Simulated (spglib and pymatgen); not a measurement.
Consider the following.

```cif
data_Gd2Sc2Si2
_chemical_formula_sum 'Gd2 Sc2 Si2'
_space_group_name_H-M_alt 'P 1'
_space_group_IT_number 1
_cell_length_a 8.34563
_cell_length_b 8.34563
_cell_length_c 8.34563
_cell_angle_alpha 150.654
_cell_angle_beta 150.654
_cell_angle_gamma 41.982
loop_
_space_group_symop_operation_xyz
  'x, y, z'
loop_
_atom_site_label
_atom_site_type_symbol
_atom_site_fract_x
_atom_site_fract_y
_atom_site_fract_z
_atom_site_occupancy
Gd1 Gd 0.67821 0.67821 0.00000 1
Gd2 Gd 0.32179 0.32179 0.00000 1
Sc1 Sc 0.00000 0.50000 0.50000 1
Sc2 Sc 0.50000 0.00000 0.50000 1
Si1 Si 0.87551 0.87551 0.00000 1
Si2 Si 0.12449 0.12449 0.00000 1
```

What is the symmetry of this crystal? Give space group, standard cell and sites.

Tetragonal, point group 4/mmm, Pearson symbol tI12; the primitive cell holds 6 atoms. Sites, in one of the equivalent choices of origin:

Space group I4/mmm (No. 139); a = b = 4.2279 Å, c = 15.5836 Å, α = β = γ = 90.00°

| atom | site | symmetry | x | y | z |
|---|---|---|---|---|---|
| Gd | 4e | 4mm | 0.0000 | 0.0000 | 0.3218 |
| Sc | 4c | mmm. | 0.0000 | 0.5000 | 0.0000 |
| Si | 4e | 4mm | 0.0000 | 0.0000 | 0.1245 |

Structure: Materials Project mp-22480, relaxed with DFT. By spglib and pymatgen, symprec 0.01 Å.
